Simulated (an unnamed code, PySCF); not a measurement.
Reaction (SMILES): CC(C)=O [propan-2-one] → C[C]=O + [CH3] (CH3) (the C-C bond at the site shown breaks; other sites are not compared here)
Geometries: B3LYP-D3(BJ)/def2-TZVP minima from the unnamed code.

Property: bond dissociation energy (enthalpy at 298 K, with B3LYP-D3(BJ) rigid-rotor harmonic-oscillator terms from PySCF), in kcal/mol. Correlated levels leave the core frozen unless marked. UHF or UKS for open shells. No spin-orbit coupling. No relativistic terms. CBS(X,Y): correlation extrapolated as X^-3; Hartree-Fock from the larger set. The bracket is a focal-point correction in the basis named.

RI-MP2/CBS(cc-pVTZ,cc-pVQZ)+[CCSD(T)-MP2]/cc-pVTZ (unnamed code) gives 84.8 kcal/mol.

### Question
Another calculation gave 83.2 kcal/mol. Which level was it?
A. CAM-B3LYP/def2-TZVPD (unnamed code)
B. B97M-V/def2-TZVPD (unnamed code)
C. BLYP/def2-TZVPD (unnamed code)
D. B3LYP/def2-TZVPD (unnamed code)

### Answer
B, B97M-V/def2-TZVPD (unnamed code). The others give 77.2 (B3LYP), 80.1 (CAM-B3LYP), 74.3 (BLYP) kcal/mol.
